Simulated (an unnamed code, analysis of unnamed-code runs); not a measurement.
# Does Pb_La go to the (001) surface of LaTeCl?, part 3 of 3

Question: does neutral Pb_La prefer the (001) surface of LaTeCl or the inside, and by how much? The same defect is put at one site in each of several layers from the top towards the middle of one slab. Model: a cell of 48 host atoms with 1 La taken out and 1 Pb put in.

unnamed code; plane-wave PAW DFT, PBEsol; a slab with vacuum, neutral defects.

So far. Step 2 (The clean slab): On a dense mesh the slab's energy differs by 1 meV an atom, so the sampling is kept; the layers are compared at one sampling, where most of this error should cancel, which was not tested. Step 3 (Does the supercell reconstruct?): Atoms end at most 0.01 Å from the small cell's positions, so the small cell's structure is at least a local minimum.

## (5) Energies and states

Level of this step: plane-wave PAW DFT, PBEsol, periodic cell with vacuum; single point of a neutral defect in a slab on the structure relaxed with PBEsol (unnamed code).

Single points on the relaxed structures give the energies, all at one sampling, and show where the defect's states lie.

Input file layer1_M1.point.pbesol/input.yaml:

```yaml
crystal:
  lattice:
    - [9.11042, 0.0, 0.0]
    - [0.0, 9.11042, 0.0]
    - [0.0, 0.0, 27.0]
  atoms:
    - { symbol: La, position: [0.50108281, 0.25172911, 0.27848259] }
    - { symbol: La, position: [0.25094527, 0.50171468, 0.42147694] }
[... 4 atom lines left out ...]
    - { symbol: Te, position: [0.49781782, 0.24056991, 0.76344334] }
[... 3 atom lines left out ...]
    - { symbol: Cl, position: [0.49719735, 0.50048897, 0.64874318] }
[... 16 atom lines left out ...]
    - { symbol: Pb, position: [0.75012639, 0.45373743, 0.73388936] }
[... 6 atom lines left out ...]
    - { symbol: Cl, position: [1.00412923, 0.50040163, 0.64872045] }
    - { symbol: Cl, position: [0.75070796, 0.24563384, 0.64884313] }
[... 11 atom lines left out ...]
    - { symbol: Cl, position: [0.75061929, 0.75240635, 0.64881227] }
basis:
  ecutwfc: 420
  xc_grid: 2
hamiltonian:
  xc: pbesol
kpoints:
  mp_grid: { grid: [2, 2, 1] }
magnetization:
  spin_polarized: true
  initial_magnetization: 1
  spin_locking: { lock_magnetization: hard }
scf:
  occupations: { method: fermi_dirac, width: 0.01 }
  max_iter: 80
output:
  forces: true
  eigenvalues: true
  eigenstates: { localisation: true }
  populations: true
  write_density: true
  write_potential: true
  volumetric_format: npy
checkpoint:
  write: "../layer1_M1.point.pbesol.run"
  compress: false
  write_wavefunctions: false
  write_every: 100000
```

On the command line:

```console
$ dft run input.yaml --threads 4 --pin off --max-ram 18841MiB --backend cpu --events-out ev --progress --plain --runs-dir out
```

Numbers of over 12 decimals in the logs are rounded to 6 here.

Log:

```text
[...]
La: projections on atomic orbitals take those of the free atom [Kr 4d10] 4f0 5s2 5p6 5d1 6s2, of charge +0.00 (hamiltonian.pseudopotentials.projection_atoms); the dataset's partial waves leave at most 1.9e-5 of an orbital's norm unspanned inside its sphere
[...]
Crystal: 48 atoms, lattice volume = 2240.993 Å³
Basis set: ecut = 420 eV, 43791 PW (Γ), exchange–correlation on 128×128×384 points (8 copies of the dense FFT grid, shifted against one another)
Bands: 329, of which v1, the nominal top of the filled ones, is band 274 counted from 1 (273 counted from 0)
Symmetry: 1 space group operations
[...]
k-points: 4
[...]
Starting moments: Σ|m| = 1 μB on 48 of 48 sites
[...]
SCF iter  13: F=-231657.244392 eV  HF=-231657.244392 eV  |F-HF|=5.12e-9  |Δ(HF+E_count)|=   1.69e-8  Δρ=1.95e-7 (↑1.95e-7 ↓1.89e-7)  dr2=1.04e-8  dr2_m=1.91e-11  M=1.000 μB ∫|m|=1.073 μB  ethr=9.08e-12  ⟨swp⟩=31.1  Hψ=25398  notcnv=0
SCF 1 converged in 13 iterations: F = -231657.244392 eV  dr2 = 1.04e-8
[...]
WARN: The output density's exchange-correlation potential varies sharply where the density is thin. Do not read a vacuum level from v_tot or v_xc, or from such a field of the output density. [...]
SCF converged after 13 iterations
[...]
the last check of whether an eigenvalue changes by more than its tolerance under the output density was not made (no_room)
Magnetization: 1.0000 μB (274.0000 up, 273.0000 down)
Absolute magnetization: 1.0775 μB (∫|ρ↑−ρ↓|, with the PAW one-centre terms)
[...]
Per-site moments (μB) at R_I (Å): [(-1.8037261024196002e-6, 1.231359), (0.00425738, 1.231460), (0.00397775, 1.209299), [... 45 left out ...]
Free energy (F): -231657.244392 eV
[...]
Internal energy: -231657.242072 eV  (E = F + TS)
E sigma→0 (E₀):  -231657.243232 eV
Entropy (-TS):   -0.002321 eV (-0.048 meV/atom)
Fermi energy:    3.380387 (↑ 3.817002, ↓ 3.356646) eV
[...]
--- Forces (eV/Å), atoms counted from 1 ---
  atom   1  La    -0.00010581    -0.00020677    -0.00270423
  atom   2  La     0.00065594     0.00143624    -0.00461309
  [... 4 atoms left out ...]
  atom   7  Te    -0.00527199    -0.00667561     0.00452167
  [... 3 atoms left out ...]
  atom  11  Cl     0.00504088     0.00024426    -0.00135717
  [... 7 atoms left out ...]
  atom  19  Te     0.00748707    -0.00517468     0.00328674
  [... 8 atoms left out ...]
  atom  28  Pb     0.01967892    -0.01029328     0.00501386
  [... 2 atoms left out ...]
  atom  31  Te    -0.02229549     0.01730554    -0.01217226
  [... 3 atoms left out ...]
  atom  35  Cl    -0.00079846     0.00203774     0.00338396
  atom  36  Cl     0.00010247     0.00005754     0.00382336
  [... 3 atoms left out ...]
  atom  40  La     0.01324769    -0.00001900     0.00875467
  [... 2 atoms left out ...]
  atom  43  Te     0.00118985    -0.00376995    -0.00129624
[...]
atom  48  Cl     0.00109654     0.00125244    -0.00077053
  max |Σ_I F_I| component: 9.85e-6 eV/Å
--- Band table (eV; the first three rows and the last of 8) ---
[...]
[... further k-points left out ...]
--- Löwdin populations: 48 sites ---
  site symbol       q [e]    m [muB]
     0     La     10.3773    -0.0003
     1     La     10.5548     0.0036
[...]
6     Te     16.3463     0.0618
[...]
10     Cl      7.1989     0.0021
[...]
18     Te     16.3212     0.1849
[...]
27     Pb     13.5126     0.0018
[...]
30     Te     16.3486     0.0635
  [... 3 atoms left out ...]
    34     Cl      7.1996     0.0022
    35     Cl      7.1936     0.0006
  [... 3 atoms left out ...]
    39     La     10.3676     0.0020
  [... 2 atoms left out ...]
    42     Te     16.3198     0.1926
  [... 4 atoms left out ...]
    47     Cl      7.1932     0.0043
  spilling = 0.002118 (of n_electrons = 547.000000)
```

Run time: 5.7 min. Hardware: 4 threads of Arm Neoverse V2, shared host; peak memory 14 GiB.

States next to the filling edge at the first k-point, on the run's own zero (eigenstates.tsv). The participation number counts the atoms that a state is spread over, of 48; bands count from 0.

| spin | band | energy (eV) | occupation | participation | largest share on | share |
| --- | --- | --- | --- | --- | --- | --- |
| down | 266 | 3.066 | 1.00 | 5.1 | Te6 | 0.31 |
| down | 267 | 3.066 | 1.00 | 5.2 | Te30 | 0.30 |
| down | 268 | 3.201 | 1.00 | 4.9 | Te7 | 0.38 |
| down | 269 | 3.213 | 1.00 | 7.1 | Te31 | 0.33 |
| down | 270 | 3.252 | 1.00 | 12.8 | Te19 | 0.18 |
| down | 271 | 3.341 | 0.83 | 3.7 | Te43 | 0.38 |
| down | 272 | 3.442 | 0.00 | 13.4 | Te20 | 0.10 |
| down | 273 | 3.445 | 0.00 | 14.0 | Te44 | 0.10 |
| down | 274 | 4.227 | 0.00 | 21.9 | La14 | 0.08 |
| down | 275 | 4.648 | 0.00 | 22.3 | La3 | 0.07 |
| down | 276 | 4.946 | 0.00 | 18.3 | La37 | 0.09 |
| up | 268 | 3.137 | 1.00 | 5.7 | Te43 | 0.27 |
| up | 269 | 3.153 | 1.00 | 5.4 | Te19 | 0.32 |
| up | 270 | 3.175 | 1.00 | 5.8 | Te43 | 0.26 |
| up | 271 | 3.216 | 1.00 | 22.8 | Te20 | 0.08 |
| up | 272 | 3.402 | 1.00 | 13.5 | Te20 | 0.10 |
| up | 273 | 3.404 | 1.00 | 13.7 | Te20 | 0.10 |
| up | 274 | 4.223 | 0.00 | 21.9 | La14 | 0.08 |
| up | 275 | 4.644 | 0.00 | 22.4 | La3 | 0.07 |
| up | 276 | 4.943 | 0.00 | 18.2 | La37 | 0.09 |
| up | 277 | 5.093 | 0.00 | 4.7 | La37 | 0.24 |
| up | 278 | 5.094 | 0.00 | 4.7 | La37 | 0.24 |

Valence electrons by atom (Löwdin), nearest atoms first, with the excess over far atoms of the same element, which can also hold differences between inequivalent host sites (the log counts sites from 0):

| atom | distance from the centre (Å) | electrons | excess |
| --- | --- | --- | --- |
| Pb28 | 0.54 | 13.513 | - |
| Cl48 | 3.02 | 7.193 | 0.025 |
| Cl11 | 3.02 | 7.199 | 0.031 |
| Cl35 | 3.03 | 7.200 | 0.032 |
| Cl36 | 3.03 | 7.194 | 0.026 |
| Te7 | 3.49 | 16.346 | 0.051 |
| Te31 | 3.51 | 16.349 | 0.053 |
| Te19 | 3.52 | 16.321 | 0.026 |

The largest moments in the atoms' spheres: Te43 0.12, Te19 0.12, Te20 0.04, Te44 0.04, Te8 0.04, Te31 0.04 μB.

Spin density in the ca plane at fractional y = 0.500, through the centre, with atoms of La and Te and Cl and Pb within 0.45 Å of it.

Ten even steps from '0' (-0.71 × 1e-3 e/Å³) to '9' (6.20 × 1e-3 e/Å³), each cell a mean:
```
00000000111111111123111111100001111111111111
00000001123221111122110000000001111111111111
11000012367632110111111110000001111111111111
32100012589742111111122221100011111111111111
46200002344431111111233332111111111111111111
58300001123210001111233211211111111111111111
57200001223211101111233322211111111111111111
44200012567642111111123332111111111111111111
11100012479742110111111111000001111111111111
00000011244421111111111000000001111111111111
00000001111111111122110111100001111111111111
00000000000000111112101111110001111111111111
00000000111111111122101111100001111111111111
00000001233321111122100111100001111111111111
11000012478642111111110000000001111111111111
32100012699852110111122000000000111111111111
45200002344431110000144121000000111111111111
57200000123200000000013220000000111111111111
56200001233211000000134221000000111111111111
44200012577742110111133011000000111111111111
11100012589742110111111000000001111111111111
00000011345431111111110001000001111111111111
00000001112111111122101111100001111111111111
00000000000000112112101111110001111111111111
```
Columns run along c (16.0 Å, from fractional 0.41 to 1.00 of the cell), rows up along a (9.1 Å). Atoms in or near the plane, at fractional coordinates: La at (0.42, 0.25), La at (0.72, 0.25), Te at (0.54, 0.25), Cl at (0.65, 0.50), La at (0.42, 0.75), Pb at (0.73, 0.75), Te at (0.54, 0.75), Cl at (0.65, 0.00).

Valence density in the ca plane at fractional y = 0.500, through the centre, with atoms of La and Te and Cl and Pb within 0.45 Å of it. It is the smooth field of the valence electrons, not physical close to the nuclei.

Values in e/Å³, 13 rows by 16 columns, each cell a mean:
```
 0  0  0  0  0  0  1  1  0  0  0  0  0  0  0  0
 1  0  0  0  0  0  0  0  0  0  0  0  0  0  0  0
 2  1  0  6  2  0  0  0  2  2  0  0  0  0  0  0
 2  1  0  8  2  0  0  0  3  2  0  0  0  0  0  0
 1  0  0  1  0  0  0  0  0  0  0  0  0  0  0  0
 0  0  0  0  0  0  1  1  0  0  0  0  0  0  0  0
 0  0  0  0  0  1  1  1  0  0  0  0  0  0  0  0
 0  0  0  0  0  0  1  0  0  0  0  0  0  0  0  0
 1  0  0  2  1  0  0  0  1  0  0  0  0  0  0  0
 2  1  1 10  2  0  0  1  2  1  0  0  0  0  0  0
 1  0  0  3  1  0  0  0  1  1  0  0  0  0  0  0
 0  0  0  0  0  0  1  0  0  0  0  0  0  0  0  0
 0  0  0  0  0  0  1  1  0  0  0  0  0  0  0  0
```
Columns run along c (16.0 Å, from fractional 0.41 to 1.00 of the cell), rows up along a (9.1 Å). Atoms in or near the plane, at fractional coordinates: La at (0.42, 0.25), La at (0.72, 0.25), Te at (0.54, 0.25), Cl at (0.65, 0.50), La at (0.42, 0.75), Pb at (0.73, 0.75), Te at (0.54, 0.75), Cl at (0.65, 0.00).

Electrostatic potential energy in the ca plane at fractional y = 0.500, through the centre, with atoms of La and Te and Cl and Pb within 0.45 Å of it. With pseudopotentials it is smooth inside the atoms' cores, unlike the true potential.

Values in eV, 13 rows by 16 columns, each cell a mean:
```
  4   6   8   7   7   2 -30  -4   7   7   8   9   9   9   9   9
-11   1   5  -4   2   7   4   5  -1   0   7   9   9   9   9   9
-35 -14  -2   1  -5   7   8   3 -30 -24   5   8   9   9   9   9
-32 -17  -3   5  -4   7   8   3 -32 -27   4   8   9   9   9   9
-19  -2   4  -7   0   7   6   5  -7  -4   6   8   9   9   9   9
  3   6   8   6   6   4 -23  -1   6   7   8   9   9   9   9   9
  6   7   8   8   7  -1 -41 -11   7   8   9   9   9   9   9   9
  0   5   7   5   6   5 -14  -1   0   4   8   9   9   9   9   9
-30  -6   2  -7  -3   7   6  -6 -30  -8   6   8   9   9   9   9
-28 -18  -4   8  -3   7   6 -18 -28 -21   5   8   9   9   9   9
-35  -9   0  -5  -5   7   6  -9 -35 -12   6   8   9   9   9   9
 -3   3   7   2   5   6  -6   0  -3   3   7   9   9   9   9   9
  6   7   8   7   7   0 -39 -10   6   7   8   9   9   9   9   9
```
Columns run along c (16.0 Å, from fractional 0.41 to 1.00 of the cell; values clipped at the 3rd and 97th percentile), rows up along a (9.1 Å). Atoms in or near the plane, at fractional coordinates: La at (0.42, 0.25), La at (0.72, 0.25), Te at (0.54, 0.25), Cl at (0.65, 0.50), La at (0.42, 0.75), Pb at (0.73, 0.75), Te at (0.54, 0.75), Cl at (0.65, 0.00).

Against the clean slab and La (dhcp) and Pb (fcc):

| layer | depth (Å) | total moment (μB) | formation energy (eV) | against the deepest layer (eV) |
| --- | --- | --- | --- | --- |
| 1 | 1.06 | 1 | 4.34 | -0.05 |
| 2 | 4.93 | 1 | 4.38 | 0.00 |

## (6) Results

```
highest less deepest of the layers obtained (PBEsol) : -0.05 eV
layer of the lowest energy (PBEsol)                  : 1
```

What this shows: Under PBEsol Pb_La is 0.05 eV lower in layer 1 than in layer 2, 4.9 Å down, so the two sites are alike within the accuracy here. The clean slab's gap at this sampling is 0.80 eV. Limits: neutral states alone; one site a layer, which need not be the same crystallographic site in every layer, at most four layers; one defect on one side of the slab, 9.1 Å from its images and with no dipole correction; the deepest layer of so thin a slab is not yet bulk, and the thickness was not varied; the in-plane lattice is the database's, not relaxed here; no adsorbates, no temperature.

[Logs are printed without paths, hosts, clocks, repeated set-up lines and the standing remarks that a program may print on its own settings, such as how far it seeks lower states.]

[Hosts, paths, dates, database ids (printed as entryN), source tags and the programs' standing remarks are cut or masked in the printed files.]

[Maps of the electrostatic potential energy from the unnamed code leave out the sawtooth potential of an applied field or a dipole correction, so their vacuum need not be flat.]
